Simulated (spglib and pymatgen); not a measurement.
A powder of PmMg$_{2}$ is cubic.

Simulated powder pattern, Cu Kα, λ = 1.54184 Å (kinematic, ideal powder, no thermal factors, no anomalous dispersion; the 18 strongest lines at most, above 1 %, up to 2θ = 90°):

```csv
2θ (°),I/Imax (%)
17.79,59
29.24,98
34.44,100
36.02,4.7
41.83,7.9
45.79,16
51.86,40
55.26,34
60.65,22
63.74,12
68.73,17
71.64,11
72.60,1.6
76.39,1.9
79.19,6.8
83.81,20
86.56,21
```

Index the lines and give the lattice centring and cell parameters.

With 1/d² = (h² + k² + l²)/a², the values of sin²θ stand in the ratios 3 : 8 : 11 : 12 : 16 : 19 : 24 : 27 : 32 : 35 : 40 : 43 : 44 : 48 : 51 : 56 : 59. Centring F, a = b = c = 8.638 Å, α = β = γ = 90.00°. Lines: 17.79° (111), 29.24° (220), 34.44° (311), 36.02° (222), 41.83° (400), 45.79° (331), 51.86° (422), 55.26° (511)+(333), 60.65° (440), 63.74° (531), 68.73° (620), 71.64° (533), 72.60° (622), 76.39° (444), 79.19° (711)+(551), 83.81° (642), 86.56° (731)+(553). The structure behind the pattern has space group Fd-3m, origin choice 1 (No. 227); the lines alone need not fix it.

The structure is the DFT-relaxed one (GGA, GGA+U or r2SCAN) of Materials Project entry mp-1186620. (spglib and pymatgen; tolerance 0.01 Å.)
